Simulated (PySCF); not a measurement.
Gas-phase reaction: GeF3 → GeF2 + F

Method: PySCF energies plus ideal-gas RRHO corrections (1 bar). † marks an energy on the PBE0/def2-TZVP geometry and frequencies; other levels use their own. MP2 and CCSD(T) freeze the core. 6-31G* has spherical d functions here. Open shells (unrestricted): GeF3 (multiplicity 2), F (multiplicity 2, electronic degeneracy 6); the rest are closed-shell singlets. Spin-orbit splitting is ignored; it lowers the true energy and changes the entropy of F. B3LYP is the form with VWN-RPA correlation. Ge: all electrons, no relativistic terms. GeF3: computed as isolated molecules; such fragments, hydroxides, amides, oligomers or adducts are transient or little studied in the gas. MP2 isn't extrapolated to the basis-set limit; its ΔH°(298 K) is 314.5 kJ in def2-SVP and 333.8 kJ in def2-TZVPP. CCSD(T) isn't extrapolated to the basis-set limit; its ΔH°(298 K) is 274.7 kJ in def2-SVP and 298.0 kJ in def2-TZVPP. The harmonic model lacks anharmonicity and excited electronic states, which grow with temperature; levels with a mode under 35 cm⁻¹ are left out.

ΔH° and ΔS° at 298 K: B3LYP/6-31G* 281 kJ, 131 J/K; CCSD(T)/def2-SVP† 275 kJ, 132 J/K; HF/6-31G* 194 kJ, 134 J/K; M06-2X/def2-TZVP† 326 kJ, 132 J/K; MP2/def2-SVP† 314 kJ, 132 J/K; MP2/def2-TZVPP† 334 kJ, 132 J/K.

**Question.** With the heat capacities included, give log10 K (1 bar) at 500, 800, 1000, 1400, 2500 K from B3LYP/6-31G*, CCSD(T)/def2-SVP†, HF/6-31G*, M06-2X/def2-TZVP†, MP2/def2-SVP†, MP2/def2-TZVPP†.

**Answer.** 
| T (K) | B3LYP/6-31G* | CCSD(T)/def2-SVP† | HF/6-31G* | M06-2X/def2-TZVP† | MP2/def2-SVP† | MP2/def2-TZVPP† |
|---|---|---|---|---|---|---|
| 500 | -22.5 | -21.8 | -13.3 | -27.2 | -26.0 | -28.0 |
| 800 | -11.5 | -11.1 | -5.7 | -14.4 | -13.7 | -14.9 |
| 1000 | -7.9 | -7.5 | -3.1 | -10.2 | -9.6 | -10.6 |
| 1400 | -3.7 | -3.4 | -0.3 | -5.3 | -4.9 | -5.6 |
| 2500 | 0.8 | 1.0 | 2.9 | 0.0 | 0.2 | -0.2 |
